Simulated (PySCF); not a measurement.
**Computed properties of Sn(H)2(Cl)(OEt) (C2H7ClOSn), SMILES [Cl][SnH2][O]CC**

C2H7ClOSn, SMILES CC[O][SnH2][Cl]. Geometry: B3LYP-D3(BJ)/def2-SVP. The def2 effective core potentials stand for the cores of Sn; spin–orbit coupling is left out. Other conformers were not sampled. All values are computed for the isolated molecule unless a solvent is named; none is compared with measurement here.

**Structure.** All 30 harmonic modes at B3LYP-D3(BJ)/def2-SVP (PySCF) are real, so it is a minimum. With heavy atoms numbered as in [SnH2:1]([Cl:2])[O:3][CH2:4][CH3:5], the shortest bond between them is O3–C4 at 1.418 Å and the longest Sn1–Cl2 at 2.374 Å.

**Vibrations.** The strongest infrared lines (harmonic, unscaled, degenerate partners summed) lie at 640 cm⁻¹ (203 km/mol, H 85 %, O 10 %), 1128 cm⁻¹ (130 km/mol, C 48 %, H 32 %, O 20 %), 667 cm⁻¹ (123 km/mol, H 98 %). The softest mode is at 36 cm⁻¹ and the zero-point energy is 52.9 kcal/mol.

**Electronic structure.** r2SCAN/def2-TZVP (PySCF) places the frontier levels at -6.62 and -1.75 eV, a gap of 4.87 eV, and gives a dipole moment of 2.03 D and a mean polarisability of 81.0 bohr³. PBE/def2-TZVP (PySCF) at the same geometry gives -6.30 and -2.01 eV, so its gap is 0.58 eV narrower. An orbital gap is neither the optical nor the fundamental gap.

**Excitations.** TDDFT-PBE0/def2-SVPD (PySCF) has S1 at 5.36 eV (232 nm, f = 0.013, weak); the most intense of the 10 singlets computed lies at 6.81 eV (f = 0.12). T1 (TDA) is at 4.96 eV. TDDFT-PBE/def2-SVPD (PySCF) puts S1 at 4.35 eV. No vertical singlet excitation falls in the visible range (under 3.1 eV).
